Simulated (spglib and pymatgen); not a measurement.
# Ca$_{3}$ReO$_{6}$ structure problem

Ca3ReO6: monoclinic, a = 5.5159 Å, b = 5.8315 Å, c = 9.6989 Å, α = 90.00°, β = 124.22°, γ = 90.00°.

Problem. Give the spacings of the planes (2 0 -1) and (-1 3 -1) and the angle between them.

Solution. d(2 0 -1) = 2.614 Å, d(-1 3 -1) = 1.669 Å, angle between normals 114.8°; both lie in the zone [112].

Problem. Give the spacings of the planes (-2 1 2) and (130) and the angle between them.

Solution. d(-2 1 2) = 2.493 Å, d(130) = 1.788 Å, angle between normals 84.2°; both lie in the zone [-6 2 -7].

Problem. Compute d for (2 0 -1) and (301) and their interplanar angle.

Solution. d(2 0 -1) = 2.614 Å, d(301) = 1.360 Å, angle between normals 23.7°; both lie in the zone [0 -1 0].

Structure: Materials Project mp-9457, relaxed with DFT. Worked out with spglib and pymatgen to 0.01 Å.
